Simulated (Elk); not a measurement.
A self-consistent single point of AlB₂ (P6/mmm, 3 atoms in the cell) with Elk.

Level of theory: PBE, all-electron FP-LAPW, Elk's shipped species files, default APW+lo basis (Elk).

The change in words: lattice scaled by 0.98. Reference geometry:
```xyz
3
Lattice="1.5160 -2.6258 0.0000 1.5160 2.6258 0.0000 0.0000 0.0000 3.2838" Properties=species:S:1:pos:R:3 pbc="T T T"
Al     0.0000     0.0000     0.0000
B      1.5160     0.8753     1.6419
B      1.5160    -0.8753     1.6419
```

Reference input (self-consistent single point, DFT, PBE, all-electron FP-LAPW, Elk's shipped species files, default APW+lo basis): xctype = 20; rgkmax = 7; stype = 0; swidth = 0.00499791 Ha; ngridk = 16 16 13; rmtscf = 0.85. This run's input differs from it in these lines:

```diff
@@ -19,3 +19,3 @@
 scale
-  5.729599923
+  5.615007783
 
@@ -24,3 +24,3 @@
     0.5000000000    0.8660254038    0.0000000000
-    0.0000000000    0.0000000000    1.0830562259
+    0.0000000000    0.0000000000    1.0830562398
```

Output, abridged:

```
│ Self-consistent loop started │
│ Loop number : 1 │
 total energy                :     -292.869543056
│ Loop number : 2 │
 total energy                :     -292.872493720
RMS change in Kohn-Sham potential (target) :    6.297765733     (  0.1000000000E-05)
Absolute change in total energy (target)   :   0.2950663382E-02 (  0.1000000000E-03)
│ Loop number : 3 │
 total energy                :     -292.786142283
RMS change in Kohn-Sham potential (target) :    4.092966471     (  0.1000000000E-05)
Absolute change in total energy (target)   :   0.8561377117E-01 (  0.1000000000E-03)
│ Loop number : 4 │
   [... lines left out ...]
Absolute change in total energy (target)   :   0.5231196855E-04 (  0.1000000000E-03)
│ Loop number : 14 │
 total energy                :     -292.584903358
RMS change in Kohn-Sham potential (target) :   0.1187700346E-05 (  0.1000000000E-05)
Absolute change in total energy (target)   :   0.5230117608E-05 (  0.1000000000E-03)
│ Loop number : 15 │
 total energy                :     -292.584903355
RMS change in Kohn-Sham potential (target) :   0.2357012196E-06 (  0.1000000000E-05)
Absolute change in total energy (target)   :   0.1310311745E-05 (  0.1000000000E-03)
Convergence targets achieved

│ Loop number : 16 │

Energies :
 Fermi                       :     0.428896591134
 total energy                :     -292.584902589

Density of states at Fermi energy :    10.44306489
 (states/Hartree/unit cell)

Estimated indirect band gap :   0.1860569752E-02
 from k-point     75 to k-point    198
Estimated direct band gap   :   0.3335751257E-01
 at k-point     60

Charges :
 core                        :    8.000000000
 valence                     :    15.00000000
 interstitial                :    5.312992989
 muffin-tins (core leakage)
  species :    1 (Al)
   atom    1                 :    10.70489923     (  0.2696564239E-02)
  species :    2 (B)
   atom    1                 :    3.491053891     (  0.4466894314E-03)
   atom    2                 :    3.491053891     (  0.4466894314E-03)
 total in muffin-tins        :    17.68700701
 total calculated charge     :    22.99071153
 total charge                :    23.00000000
 error                       :   0.9288465087E-02

│ Self-consistent loop stopped │
```

The run converged in 16 iterations. The count includes the last loop, which Elk runs after its targets are met. Against the reference run the total energy goes up by 11.6 meV/atom.

The starting cell has typed, rounded lattice constants, without a prior relaxation at this level. Its lattice was rescaled by a random factor within 2.5 % of one. For this run, on top of that: lattice scaled by 0.98. Values depend on the basis (sphere radii, cutoffs, local orbitals), which need not be converged. The log's line on a gap gives a spacing of levels on this mesh, which the program prints for metals too.

Cost on one core of a shared machine: roughly 80 s.
